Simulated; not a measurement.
Output of an unnamed-code run (abridged):

```
WARN basis.ecutwfc = 420 eV, the default
scf.n_bands auto-derived: 15 (N_el = 20.0; filled up to band 10; 14 by the electrons, moments and atoms)
Pseudopotentials: kind: paw
Pseudopotential: Sc, paw, valence charge 11
Pseudopotential: Al, paw, valence charge 3
Crystal: 4 atoms, lattice volume = 65.246 Å³
Basis set: ecut = 420 eV, 1309 PW (Γ), exchange–correlation on 54×54×54 points (8 copies of the dense FFT grid, shifted against one another)
Bands: 15, of which v1, the nominal top of the filled ones, is band 10 counted from 1 (9 counted from 0)
Symmetry: 48 space group operations
Space group: Pm-3m (ITA 221), of the structure as read, at distance tolerance 4.0e-5 Å
k-points: 20 of 343
Initial density: superposition of atomic densities (neutral atoms: chi_scale 0, normalization atom), corrected by the library's trained network
Initial wavefunctions: pseudopotential atomic-orbital guess
Eigensolver: davidson
Functional: x = pbe(κ = 0.804, μ = 0.2195149727645171), c = pbe(β = 0.06672455060314922)
SCF iter   1: F=—  HF=-3750.109916 eV  |F-HF|=—  |Δ(HF+E_count)|=         —  Δρ=2.48e-3  dr2=1.12e-2  ethr=1.77e-3  ⟨swp⟩=5.3  Hψ=1708  notcnv=0
all-band conjugate gradients solve this SCF's bands
preconditioner: auto → Kerker (q_TF=auto, 2.240 Å⁻¹)
SCF iter   2: F=—  HF=-3750.107637 eV  |F-HF|=—  |Δ(HF+E_count)|=   2.28e-3  Δρ=1.34e-3  dr2=2.60e-3  ethr=5.60e-5  ⟨swp⟩=1.0  Hψ=460  notcnv=0
SCF iter   3: F=—  HF=-3750.106994 eV  |F-HF|=—  |Δ(HF+E_count)|=   6.44e-4  Δρ=4.83e-4  dr2=3.64e-4  ethr=1.30e-5  ⟨swp⟩=2.1  Hψ=407  notcnv=0
SCF iter   4: F=—  HF=-3750.106898 eV  |F-HF|=—  |Δ(HF+E_count)|=   9.57e-5  Δρ=8.71e-5  dr2=4.97e-6  ethr=1.82e-6  ⟨swp⟩=2.0  Hψ=405  notcnv=0
SCF iter   5: F=—  HF=-3750.107057 eV  |F-HF|=—  |Δ(HF+E_count)|=   1.59e-4  Δρ=1.38e-5  dr2=7.86e-8  ethr=5.00e-10  ⟨swp⟩=3.8  Hψ=1341  notcnv=0
SCF iter   6: F=-3750.107057 eV  HF=-3750.107057 eV  |F-HF|=4.61e-10  |Δ(HF+E_count)|=   1.98e-8  Δρ=1.60e-6  dr2=9.67e-10  ethr=3.93e-10  ⟨swp⟩=2.0  Hψ=1008  notcnv=0
SCF 1 converged in 6 iterations: F = -3750.107057 eV  dr2 = 9.67e-10
SCF converged after 6 iterations
Free energy (F): -3750.107057 eV
Harris-Foulkes:  -3750.107057 eV  (|F-HF|=4.61e-10)
Internal energy: -3750.032266 eV  (E = F + TS)
E sigma→0 (E₀):  -3750.069662 eV
Entropy (-TS):   -0.074790 eV (-18.698 meV/atom)
Fermi energy:    9.720073 eV
--- Per-component energies (eV) ---
  E_band       = -114.720618
  E_kinetic    = 336.490100
  E_local      = -988.358720  (includes V_loc(G=0)·N_el)
  E_nonlocal   = 115.594576
  E_hartree    = 385.218579
  E_xc         = -226.440433
  E_vxc        = -219.938031  (∫ρ·V_xc dr)
  E_paw        = -2359.008392  (= ΣΔE_a)
  E_vpaw       = -128.945425  (= ΣTr[D̂ρ^β])
  E_aug_tail   = 0.000003  (compensation charges beyond the density's cutoff)
  E_ewald      = -1013.527979
  E_smearing   = -0.074790  (= −TS)
  E_closure    = 0.000000  (closes the sum)
  Σ components = -3750.107057   (vs F -3750.107057, Δ=0.00e0)
--- Forces (eV/Å), atoms counted from 1 ---
  atom   1  Sc    -0.00000000     0.00000000     0.00000000
   [... zero for the other atoms too ...]
  max |Σ_I F_I| component: 3.12e-31 eV/Å
--- Stress (GPa, compression-positive) ---
        5.834435       0.000000       0.000000
        0.000000       5.834435       0.000000
        0.000000       0.000000       5.834435
  P = ⅓ Tr σ = 5.8344 GPa (58.344 kbar)
  The stress holds the Pulay correction. Without it, at fixed plane waves, as pw.x and ABINIT print it: P = 5.7690 GPa
--- Band table (eV; the first three rows and the last of 20) ---
  k-point 0: bands = ["-39.0684", "-17.7887", "-17.7887", "-17.7887", "-0.4976", "7.0814", "7.0814", "7.9298", "7.9298", "7.9298", "11.0165", "11.0798", "11.0798", "11.0798", "14.9151"]
  k-point 1: bands = ["-39.0680", "-17.7963", "-17.7881", "-17.7881", "-0.3032", "5.8110", "7.2278", "7.9442", "7.9442", "8.7189", "10.9837", "10.9837", "11.1424", "11.7620", "13.5674"]
  k-point 2: bands = ["-39.0673", "-17.8133", "-17.7868", "-17.7868", "0.2659", "4.1276", "7.6302", "7.9680", "7.9680", "9.6674", "10.8512", "10.8512", "11.2927", "12.0932", "12.7301"]
  k-point 19: bands = ["-39.0639", "-17.8167", "-17.8163", "-17.8163", "3.8659", "4.9043", "4.9043", "5.8034", "6.9240", "6.9240", "7.0390", "11.2709", "12.5017", "12.5017", "14.0049"]
```

The structure:

```xyz
4
Lattice="4.0258 0.0000 0.0000 0.0000 4.0258 0.0000 0.0000 0.0000 4.0258" Properties=species:S:1:pos:R:3 pbc="T T T"
Sc     0.0000     0.0000     0.0000
Al     0.0000     2.0129     2.0129
Al     2.0129     0.0000     2.0129
Al     2.0129     2.0129     0.0000
```

Write an input that gives this output.

Other spellings and defaults could give the same log, and not every line can be read from it. The input that was run (DFT, PBE, plane waves, default PAW files):

Input for a build of the unnamed code from before 0.2:
```yaml
crystal:
  lattice:
    - [4.025790, 0.000000, 0.000000]
    - [0.000000, 4.025790, 0.000000]
    - [0.000000, 0.000000, 4.025790]
  atoms:
    - { symbol: Sc, position: [0.000000, 0.000000, 0.000000] }
    - { symbol: Al, position: [0.000000, 0.500000, 0.500000] }
    - { symbol: Al, position: [0.500000, 0.000000, 0.500000] }
    - { symbol: Al, position: [0.500000, 0.500000, 0.000000] }
kpoints:
  mp_grid: { grid: [7, 7, 7] }
hamiltonian:
  xc: pbe
  pseudopotentials: { kind: paw }
scf:
  occupations: { method: fermi_dirac, width: 0.01 Ry }
output:
  forces: true
  eigenvalues: true
  stress: true
```

The starting cell has typed, rounded lattice constants, without a prior relaxation at this level. Its lattice was rescaled by a random factor within 2.5 % of one. With a pressure of about 6 GPa the cell is away from its equilibrium volume at this level. The unnamed code's pressure includes its estimate of the finite-basis (Pulay) stress.

The unnamed code is a quantum-chemistry and plane-wave program.
